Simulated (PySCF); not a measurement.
Gas-phase reaction: CF₃ + F → CF₄

Computed with PySCF (xtb for GFN2) and rigid-rotor harmonic-oscillator thermochemistry at 1 bar. 'Table' is the NASA 1993 thermochemical table (part measured, part estimated). † marks an energy on the PBE0/def2-TZVP geometry and frequencies; other levels use their own. MP2 freezes the core. 6-31G* has spherical d functions here. Open shells (unrestricted): CF₃ (multiplicity 2), F (multiplicity 2, electronic degeneracy 6); the rest are closed-shell singlets. GFN2 has no spin-polarisation term. Spin-orbit splitting is ignored; it lowers the true energy and changes the entropy of F. B3LYP is the form with VWN-RPA correlation. MP2 isn't extrapolated to the basis-set limit; its ΔH°(298 K) is -558.4 kJ in def2-SVP and -564.0 kJ in def2-TZVPP. The harmonic model lacks anharmonicity and excited electronic states, which grow with temperature; levels with a mode under 35 cm⁻¹ are left out. The table's entry may be an old estimate for CF₃ (not checked at source).

```
level               ΔH°(298 K), kJ  minus table  ΔG°(1400 K), kJ
------------------  --------------  -----------  ---------------
table                       -542.2            -           -309.8
B3LYP/def2-TZVP†            -517.5         24.7           -285.2
GFN2-xTB                    -543.1         -0.9           -312.8
HF/6-31G*                   -384.1        158.1           -149.0
MP2/def2-TZVPP†             -564.0        -21.8           -331.8
PBE0/def2-QZVP†             -526.9         15.3           -294.7
PBE0/def2-TZVP              -528.1         14.1           -295.9
LDA/def2-TZVP†              -653.2       -111.0           -421.0
ωB97M-V/def2-TZVP†          -549.6         -7.4           -317.4
ωB97X-V/def2-TZVP†          -541.9          0.3           -309.6
```
